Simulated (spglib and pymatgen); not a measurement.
A powder of CsTe7Mo6 is trigonal.

Simulated powder pattern, Cu Kα1, λ = 1.54056 Å (kinematic, ideal powder, no thermal factors, no anomalous dispersion; the 18 strongest lines at most, above 1 %, up to 2θ = 90°):

```csv
2θ (°),I/Imax (%)
10.33,100
26.17,9.2
26.23,11
26.87,8.5
26.95,50
29.48,43
31.37,11
35.79,14
38.38,11
39.87,10
40.04,11
40.37,66
42.42,18
43.54,8.7
47.06,25
50.39,13
52.50,12
61.18,11
```

Assign Miller indices and find the cell.

Centring R, a = b = 10.4876 Å, c = 25.5469 Å, α = β = 90.00°, γ = 120.00°. Lines: 10.33° (1 0 -1 1), 26.17° (2 1 -3 1)+(3 -1 -2 1), 26.23° (2 0 -2 5), 26.87° (3 -2 -1 2)+(1 2 -3 2), 26.95° (2 -1 -1 6)+(1 1 -2 6), 29.48° (3 0 -3 0), 31.37° (3 -2 -1 5)+(1 2 -3 5), 35.79° (4 -3 -1 1)+(1 3 -4 1), 38.38° (4 -3 -1 4)+(1 3 -4 4), 39.87° (3 1 -4 5)+(4 -1 -3 5), 40.04° (0 1 -1 11), 40.37° (2 2 -4 6)+(4 -2 -2 6), 42.42° (0 0 0 12), 43.54° (5 -2 -3 1)+(3 2 -5 1), 47.06° (5 -3 -2 5)+(2 3 -5 5), 50.39° (3 2 -5 7)+(5 -2 -3 7), 52.50° (3 0 -3 12)+(0 3 -3 12), 61.18° (6 0 -6 0). The structure behind the pattern has space group R-3, hexagonal axes (No. 148); the lines alone need not fix it.

Coordinates from mp-18193 of the Materials Project (computed, not measured). (spglib and pymatgen; tolerance 0.01 Å.)
